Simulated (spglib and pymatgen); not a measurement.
```
CELL_PARAMETERS angstrom
      5.83179     0.00000     0.00000
      0.00000     5.83179     0.00000
      0.00000     0.00000     5.83179
ATOMIC_POSITIONS crystal
  Na 0.50000 0.50000 0.50000
  Y  0.00000 0.00000 0.00000
  Pd 0.25180 0.00000 0.50000
  Pd 0.74820 0.00000 0.50000
  Pd 0.50000 0.25180 0.00000
  Pd 0.50000 0.74820 0.00000
  Pd 0.00000 0.50000 0.25180
  Pd 0.00000 0.50000 0.74820
  O  0.24188 0.24188 0.24188
  O  0.75812 0.75812 0.75812
  O  0.75812 0.75812 0.24188
  O  0.24188 0.24188 0.75812
  O  0.24188 0.75812 0.75812
  O  0.75812 0.24188 0.24188
  O  0.75812 0.24188 0.75812
  O  0.24188 0.75812 0.24188
```

Task: Compute the reciprocal basis b1, b2, b3 (a_i·b_j = 2π δ_ij).

Result: rows in 1/Å:
```
1.0774  0.0000  0.0000
0.0000  1.0774  0.0000
0.0000  0.0000  1.0774
```

Zone volume 1.251 Å⁻³.

Task: Reduce the Γ-centred 6×6×6 Monkhorst–Pack mesh by symmetry and time reversal: how many points are left?

Result: 24 of 216.

The structure is the DFT-relaxed one (GGA, GGA+U or r2SCAN) of Materials Project entry mp-1209918. (spglib and pymatgen; tolerance 0.01 Å.)
